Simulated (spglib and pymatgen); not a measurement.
```yaml
crystal:
  lattice:
    - [6.01964, 0.00000, 0.00000]
    - [-2.91912, 6.92570, 0.00000]
    - [-0.65341, -2.64044, 7.71547]
  atoms:
    - { symbol: Ba, position: [0.02550, 0.74380, 0.75440] }
    - { symbol: Pd, position: [0.25600, 0.74160, 0.22610] }
    - { symbol: I, position: [0.33070, 0.38470, 0.92470] }
    - { symbol: I, position: [0.33240, 0.44200, 0.44350] }
    - { symbol: I, position: [0.63520, 0.08810, 0.60130] }
    - { symbol: I, position: [0.71200, 0.04710, 0.09310] }
    - { symbol: O, position: [0.14280, 0.53370, 0.98670] }
    - { symbol: O, position: [0.44970, 0.38970, 0.13820] }
    - { symbol: O, position: [0.05820, 0.13860, 0.84520] }
    - { symbol: O, position: [0.11670, 0.52900, 0.34470] }
    - { symbol: O, position: [0.20060, 0.45030, 0.63920] }
    - { symbol: O, position: [0.60960, 0.68310, 0.52650] }
    - { symbol: O, position: [0.32250, 0.95450, 0.45680] }
    - { symbol: O, position: [0.65740, 0.34470, 0.63240] }
    - { symbol: O, position: [0.50660, 0.05070, 0.79290] }
    - { symbol: O, position: [0.37550, 0.95300, 0.10290] }
    - { symbol: O, position: [0.84200, 0.08590, 0.31620] }
    - { symbol: O, position: [0.72070, 0.80620, 0.97930] }
```

Q: Write the same structure as an XYZ file.

A: 
```xyz
18
Lattice="6.0196 0.0000 0.0000 -2.9191 6.9257 0.0000 -0.6534 -2.6404 7.7155" Properties=species:S:1:pos:R:3 pbc="T T T"
Ba    -2.5107     3.1594     5.8205
Pd    -0.7715     4.5391     1.7445
I      0.2635     0.2227     7.1345
I      0.4209     1.8901     3.4218
I      3.1736    -0.9775     4.6393
I      4.0877     0.0804     0.7183
O     -1.3431     1.0909     7.6128
O      1.4791     2.3340     1.0663
O     -0.6065    -1.2718     6.5211
O     -1.0670     2.7535     2.6595
O     -0.5246     1.4309     4.9317
O      1.3315     3.3408     4.0622
O     -1.1434     5.4044     3.5244
O      2.5379     0.7175     4.8793
O      2.3835    -1.7425     6.1176
O     -0.5888     6.3285     0.7939
O      4.6112    -0.2400     2.4396
O      1.3451     2.9977     7.5558
```

Structure: Materials Project mp-1106270, relaxed with DFT. (spglib and pymatgen; tolerance 0.01 Å.)
